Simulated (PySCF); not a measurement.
Gas-phase reaction: 2 InF + 2 F₂O ⇌ 2 InF₃ + O₂

Method: PySCF energies (xtb for GFN2) plus ideal-gas RRHO corrections (1 bar). † marks an energy on the PBE0/def2-TZVP geometry and frequencies; other levels use their own. CCSD(T) freezes the core. Open shells (unrestricted): O₂ (multiplicity 3); the rest are closed-shell singlets. GFN2 has no spin-polarisation term. In: scalar-relativistic def2 core potential, no spin-orbit coupling. CCSD(T) isn't extrapolated to the basis-set limit; its ΔH°(298 K) is -1119.3 kJ in def2-SVP and -1086.8 kJ in def2-TZVPP. The harmonic model lacks anharmonicity and excited electronic states, which grow with temperature; levels with a mode under 35 cm⁻¹ are left out.

```tsv
level	ΔE electronic, kJ	ΔH°(298 K), kJ	ΔS°(298 K), J/K	ΔG°(2500 K), kJ
BLYP/def2-TZVP†	-945	-942	-140	-638
CCSD(T)/def2-SVP†	-1122	-1119	-140	-815
GFN2-xTB	-396	-396	-103	-192
M06-2X/def2-TZVP†	-1132	-1129	-140	-825
PBE0/def2-SVP†	-1034	-1032	-140	-728
ωB97X-V/def2-TZVP†	-1105	-1102	-140	-798
```
ΔH° is lowest at M06-2X/def2-TZVP† and highest at GFN2-xTB. No reference value is set beside these.
